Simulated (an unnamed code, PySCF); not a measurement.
Gas-phase reaction (SMILES): C[Si](C)(F)F [difluoro(dimethyl)silane] -> C[Si](F)F + [CH3] (CH3); the C-Si bond at the site shown breaks (other sites are not compared here).

Each molecule is optimised on its own at B3LYP-D3(BJ)/def2-TZVP (unnamed code). Valence correlation only, unless marked. Open shells are spin-unrestricted. No spin-orbit coupling. Non-relativistic. CBS(X,Y): correlation extrapolated as X^-3; Hartree-Fock from the larger set. Thermal terms are rigid-rotor harmonic-oscillator values from B3LYP-D3(BJ) frequencies (unnamed code or PySCF) at 298.15 K and 1 atm. 1 Eh = 627.5095 kcal/mol.

```csv
species,"E, CCSD(T)/CBS(cc-pV(T+d)Z,cc-pV(Q+d)Z) (unnamed code) (Eh)","E, B3LYP-D3(BJ)/def2-TZVPD (unnamed code + dftd3) (Eh)",H - E (Eh)
C[Si](C)(F)F,-568.54409,-569.34732,0.08775
C[Si](F)F,-528.60156,-529.33305,0.04813
[CH3] (CH3),-39.77878,-39.86032,0.03371
```

**Question.** Work out ΔE and ΔH at 298.15 K at the first level, then ΔH at the second.

**Answer.** 
1. ΔE = [(-528.60156) + (-39.77878)] - [(-568.54409)] = 0.16375 Eh = 102.8 kcal/mol at CCSD(T)/CBS(cc-pV(T+d)Z,cc-pV(Q+d)Z).
2. The terms H - E add up to -0.00591 Eh, so ΔH = (0.16375 + (-0.00591))×627.5095 = 99.0 kcal/mol.
3. At B3LYP-D3(BJ)/def2-TZVPD the same steps give ΔE = 96.6 and ΔH = 92.9 kcal/mol, a shift of -6.1 from the first level.
4. These values are not checked against measurement here, since the tables used lack a sound gas-phase enthalpy of formation for at least one species.
